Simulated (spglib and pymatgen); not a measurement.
The cell below is in an arbitrary setting: basis, origin, orientation and order of atoms are not standard.

```cif
data_Au3CdSr2
_chemical_formula_sum 'Au3 Cd1 Sr2'
_space_group_name_H-M_alt 'P 1'
_space_group_IT_number 1
_cell_length_a 6.07122
_cell_length_b 6.19376
_cell_length_c 12.31268
_cell_angle_alpha 115.622
_cell_angle_beta 150.668
_cell_angle_gamma 85.172
loop_
_space_group_symop_operation_xyz
  'x, y, z'
loop_
_atom_site_label
_atom_site_type_symbol
_atom_site_fract_x
_atom_site_fract_y
_atom_site_fract_z
_atom_site_occupancy
Au1 Au 0.96941 0.69959 0.82809 1
Au2 Au 0.38715 0.37118 0.91742 1
Au3 Au 0.56803 0.69034 0.41746 1
Cd1 Cd 0.77875 0.36627 0.30411 1
Sr1 Sr 0.38218 0.07791 0.61918 1
Sr2 Sr 0.97761 0.98772 0.12442 1
```

Task: What is the symmetry of this crystal? Give space group, standard cell and sites.

Result: Monoclinic, point group m, Pearson symbol mS12; the primitive cell holds 6 atoms. Sites, in one of the equivalent choices of origin:

Space group Cm (No. 8); a = 11.136 Å, b = 4.840 Å, c = 7.624 Å, α = γ = 90.00°, β = 131.83°

```csv
atom,site,symmetry,x,y,z
Sr,2a,m,0.0445,0.5000,0.8004
Sr,2a,m,0.4543,0.0000,0.2050
Cd,2a,m,0.1659,0.0000,0.6016
Au,2a,m,0.3418,0.5000,0.3908
Au,2a,m,0.3326,0.5000,0.7922
Au,2a,m,0.1610,0.0000,0.2100
```

Structure: Materials Project mp-1218850, relaxed with DFT. By spglib and pymatgen, symprec 0.01 Å.
